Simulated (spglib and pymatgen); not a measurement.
```cif
data_Hg4K8S8
_chemical_formula_sum 'K8 Hg4 S8'
_space_group_name_H-M_alt 'Pbcm'
_space_group_IT_number 57
_space_group_name_Hall '-P 2c 2b'
_cell_length_a 10.82740
_cell_length_b 8.06295
_cell_length_c 7.09202
_cell_angle_alpha 90.000
_cell_angle_beta 90.000
_cell_angle_gamma 90.000
loop_
_atom_site_label
_atom_site_type_symbol
_atom_site_symmetry_multiplicity
_atom_site_Wyckoff_symbol
_atom_site_fract_x
_atom_site_fract_y
_atom_site_fract_z
_atom_site_occupancy
K1 K 4 d 0.11249 0.04814 0.25000 1
K2 K 4 c 0.39544 0.25000 0.00000 1
Hg1 Hg 4 d 0.71467 0.16345 0.25000 1
S1 S 4 d 0.16457 0.42387 0.25000 1
S2 S 4 d 0.60782 0.41492 0.25000 1
```

Task: How many optical modes are there at Γ, of which symmetry, and which show in IR and Raman spectra?

Result: Point group mmm, 20 atoms in the primitive cell, 60 modes. Γ = 9Ag + 10B1g + 6B2g + 5B3g + 5Au + 6B1u + 10B2u + 9B3u. Acoustic: B1u + B2u + B3u. IR active: 5B1u + 9B2u + 8B3u. Raman active: 9Ag + 10B1g + 6B2g + 5B3g. Silent: 5Au. (Labels as in phonopy's character tables, standard setting.)

Structure: Materials Project mp-28859, relaxed with DFT. By spglib and pymatgen, symprec 0.01 Å.
